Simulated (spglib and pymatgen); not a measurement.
## CaMgNiH$_{4}$: a form to analyse

Space group P2₁3 (No. 198); a = b = c = 6.721 Å, α = β = γ = 90.00°

```tsv
atom	site	symmetry	x	y	z
Ca	4a	.3.	0.3265	0.3265	0.3265
Mg	4a	.3.	0.6620	0.6620	0.6620
Ni	4a	.3.	0.0472	0.0472	0.0472
H	12b	1	0.0501	0.5640	0.2379
H	4a	.3.	0.9103	0.9103	0.9103
```

**Question.** List the strongest reflections for Cu Kα radiation (λ = 1.54184 Å).

**Answer.** Simulated powder pattern, Cu Kα, λ = 1.54184 Å (kinematic, ideal powder, no thermal factors, no anomalous dispersion; the 30 strongest lines at most, above 1 %, up to 2θ = 90°):

```tsv
2θ (°)	I/Imax (%)	hkl
18.67	14	(110)
22.92	100	(111)
26.52	7.6	(200)
29.72	84	(201)+(210)
32.63	73	(211)
37.86	58	(220)
40.25	47	(221)
42.53	32	(310)+(301)
44.72	52	(311)
46.82	3.4	(222)
48.85	7.4	(302)+(320)
50.83	49	(312)+(321)
56.45	43	(410)+(401)
58.24	3.0	(330)+(411)
59.99	1.2	(331)
61.72	8.2	(420)+(402)
63.42	22	(421)+(412)
65.09	7.1	(332)
68.37	3.8	(422)
69.99	10	(403)+(430)
71.58	33	(431)+(413)
73.16	9.4	(333)+(511)
76.29	19	(502)+(432)
77.84	11	(512)+(521)
82.43	2.2	(441)+(522)
83.95	4.0	(433)+(530)
85.46	3.8	(513)+(531)
86.97	2.0	(600)+(442)
88.48	5.3	(601)+(610)
89.99	14	(523)+(532)
```

The structure is the DFT-relaxed one (GGA, GGA+U or r2SCAN) of Materials Project entry mp-24052. Worked out with spglib and pymatgen to 0.01 Å.
